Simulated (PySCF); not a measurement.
Gas-phase reaction: 2 SiCl3F + 2 F = 2 SiCl2F2 + Cl2

Energies from PySCF, thermal terms from the rigid-rotor harmonic-oscillator model, ideal gas at 1 bar. † marks an energy on the PBE0/def2-TZVP geometry and frequencies; other levels use their own. CCSD(T) freezes the core. 6-31G* has spherical d functions here. Open shells (unrestricted): F (multiplicity 2); the rest are closed-shell singlets. Spin-orbit splitting is ignored; it lowers the true energy and changes the entropy of F. B3LYP is the form with VWN-RPA correlation. CCSD(T) isn't extrapolated to the basis-set limit.

```tsv
level	ΔH°(298 K), kJ
B3LYP/def2-TZVP†	-624
CCSD(T)/def2-TZVPP†	(withheld)
HF/6-31G*	(withheld)
PBE/def2-TZVP†	(withheld)
LDA/def2-TZVP†	-780
ωB97X-V/def2-TZVP†	-610
```

Problem. Complete the blanks.

Solution. 
- CCSD(T)/def2-TZVPP†, ΔH°(298 K), kJ: -604
- HF/6-31G*, ΔH°(298 K), kJ: -345
- PBE/def2-TZVP†, ΔH°(298 K), kJ: -652
